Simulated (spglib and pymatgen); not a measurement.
Space group Fm-3m (No. 225); a = b = c = 9.639 Å, α = β = γ = 90.00°

```json
[
 {"atom": "Cs", "site": "8c", "symmetry": "-43m", "x": "0.2500", "y": "0.2500", "z": "0.2500"},
 {"atom": "Rb", "site": "4b", "symmetry": "m-3m", "x": "0.5000", "y": "0.5000", "z": "0.5000"},
 {"atom": "In", "site": "4a", "symmetry": "m-3m", "x": "0.0000", "y": "0.0000", "z": "0.0000"},
 {"atom": "F", "site": "24e", "symmetry": "4m.m", "x": "0.0000", "y": "0.0000", "z": "0.2194"}
]
```

### Question
Expand the sites to the full conventional cell.

### Answer
40 atoms, in fractional coordinates:

```csv
atom,x,y,z
Cs,0.2500,0.2500,0.2500
Cs,0.2500,0.2500,0.7500
Cs,0.2500,0.7500,0.2500
Cs,0.2500,0.7500,0.7500
Cs,0.7500,0.2500,0.2500
Cs,0.7500,0.2500,0.7500
Cs,0.7500,0.7500,0.2500
Cs,0.7500,0.7500,0.7500
Rb,0.0000,0.0000,0.5000
Rb,0.0000,0.5000,0.0000
Rb,0.5000,0.0000,0.0000
Rb,0.5000,0.5000,0.5000
In,0.0000,0.0000,0.0000
In,0.0000,0.5000,0.5000
In,0.5000,0.0000,0.5000
In,0.5000,0.5000,0.0000
F,0.0000,0.0000,0.2194
F,0.0000,0.0000,0.7806
F,0.0000,0.2194,0.0000
F,0.0000,0.2806,0.5000
F,0.0000,0.5000,0.2806
F,0.0000,0.5000,0.7194
F,0.0000,0.7194,0.5000
F,0.0000,0.7806,0.0000
F,0.2194,0.0000,0.0000
F,0.2194,0.5000,0.5000
F,0.2806,0.0000,0.5000
F,0.2806,0.5000,0.0000
F,0.5000,0.0000,0.2806
F,0.5000,0.0000,0.7194
F,0.5000,0.2194,0.5000
F,0.5000,0.2806,0.0000
F,0.5000,0.5000,0.2194
F,0.5000,0.5000,0.7806
F,0.5000,0.7194,0.0000
F,0.5000,0.7806,0.5000
F,0.7194,0.0000,0.5000
F,0.7194,0.5000,0.0000
F,0.7806,0.0000,0.0000
F,0.7806,0.5000,0.5000
```

Coordinates from mp-989605 of the Materials Project (computed, not measured). (spglib and pymatgen; tolerance 0.01 Å.)
